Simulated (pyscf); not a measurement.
A first-order saddle from PySCF, ωB97X-D3(BJ)/def2-SVP:

```xyz
15

Ta    -0.5186     0.3320     0.1485
N      1.0541     1.8480     0.2714
N      0.3049    -1.2001    -0.2210
N     -2.4238     0.5534    -0.4774
N     -0.9693     0.1264     2.0756
H      0.8929     2.6882     0.8262
H      1.9879     1.5063     0.4939
H      0.4951    -2.1430    -0.5405
H     -2.6535     0.9332    -1.3920
H     -3.2212     0.0488    -0.0992
H     -1.5302     0.7918     2.6044
H     -0.6569    -0.6186     2.6913
O     -0.1518     1.5009    -1.7389
H      0.6761     1.8917    -1.0202
H      0.1868     1.0268    -2.5067
```

Surface: singlet, charge 0. Lowest wavenumbers (cm⁻¹): 915i, 94, 163, 172, 207.

**Question.** What reaction is this the transition state of?

**Answer.** HN=Ta(NH₂)(NH₂)–NH₂ (SMILES [NH]=[Ta]([NH2])([NH2])[NH2]) + H₂O (SMILES O) <-> HN=Ta(NH₂)(NH₂)–OH (SMILES [NH]=[Ta]([NH2])([NH2])[OH]) + NH₃ (SMILES N), a four-centre exchange read from left to right: N–Ta, H–O broken and O–Ta, H–N formed. At ωB97M-D3(BJ)/def2-TZVP it lies -19.3 kJ/mol from the left side and +44.1 kJ/mol from the right (each side as separated species at their lowest minima found). On the reactant side the descent ends in an adduct with a O–Ta contact, 44.9 kJ/mol under the separated species and 18.2 kJ/mol under the saddle at ωB97X-D3(BJ)/def2-TZVP. On the product side the descent ends in an adduct with a N–Ta contact (not fully relaxed), 58.2 kJ/mol under the separated species and 92.6 kJ/mol under the saddle at ωB97X-D3(BJ)/def2-TZVP. At ωB97M-D3(BJ) the saddle lies under the separated reactants, which points to a path from their complex (located at ωB97X-D3(BJ) alone). What is counted as formed (O–Ta) is already present as a longer contact in the reactant adduct; forming that adduct is a step of its own. What is counted as broken (N–Ta) persists as a longer contact in the product adduct; parting that adduct is a step of its own. One saddle was located; it need not be the lowest between these sides. Elements past Kr carry the def2 core potentials, without spin-orbit coupling.
